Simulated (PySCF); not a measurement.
PySCF input (B3PW91/6-31G* (5d)):

```python
from pyscf import gto, dft

mol = gto.M(
    atom='''
    B    -0.00000000   -0.00000000   -0.81583074
    N     0.00000000    0.00000000    0.38359459
    H     0.00000000    0.00000000    1.39399155
    ''',
    basis='6-31g*',
    charge=1,
    spin=0,
    verbose=4,
)

mf = dft.RKS(mol, xc='b3pw91')
mf.grids.level = 3
mf.conv_tol = 1e-9
mf.max_cycle = 100
mf.max_memory = 1500
mf.kernel()
if not mf.converged:
    mf = mf.newton()
    mf.kernel(mf.make_rdm1())
mf.dip_moment()
```

Predict the final energy.

-79.63991 Eh.
